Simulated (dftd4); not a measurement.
cyanogen (C2N2), singlet, at a GFN2-xTB geometry; dftd4 with D4 for pbe0.

Here is a job for dftd4.
```
$ dftd4 mol.xyz --func pbe0 --charge 0 --json dftd4.json --noedisp --grad

# file mol.xyz
4

N     -0.00000000    -0.00000000    -1.83510915
C     -0.00000000    -0.00000000    -0.68909940
C      0.00000000     0.00000000     0.68909940
N      0.00000000     0.00000000     1.83510915
```

The log (banner, timings and long lists left out):

```
                    ____  _____ _____     ____  _  _
      -------------|  _ \|  ___|_   _|---|  _ \| || |------------
     |             | | | | |_    | | ___ | | | | || |_           |
     |             | |_| |  _|   | ||___|| |_| |__   _|          |
     |             |____/|_|     |_|     |____/   |_|            |
     |             ===================================           |
     |            E. Caldeweyher, S. Ehlert & S. Grimme          |
     |          Mulliken Center for Theoretical Chemistry        |
     |                    University of Bonn                     |
      -----------------------------------------------------------

Rational (Becke-Johnson) damping: pbe0-D4-ATM
---------------------
  s6         1.0000
  s8         1.2007
  s9         1.0000
  a1         0.4009
  a2         5.0293
 alp        16.0000
--------------------

Dispersion energy:      -1.8068135742446E-03 Eh

Gradient norm:           1.7531712502167E-04 Eh/a0
--------------------------------------------------
     #    Z           dE/dx      dE/dy      dE/dz
--------------------------------------------------
     1    7 N     0.000E+00  0.000E+00 -1.202E-04
     2    6 C     0.000E+00  0.000E+00 -3.048E-05
     3    6 C     0.000E+00  0.000E+00  3.048E-05
     4    7 N     0.000E+00  0.000E+00  1.202E-04
--------------------------------------------------

Virial:
--------------------------------------------------
      component           x          y          z
--------------------------------------------------
          x       0.000E+00  0.000E+00  0.000E+00
          y       0.000E+00  0.000E+00  0.000E+00
          z       0.000E+00  0.000E+00  9.128E-04
--------------------------------------------------

[Info] Dispersion results written to 'dftd4.txt'
[Info] JSON dump of results written to 'dftd4.json'
```
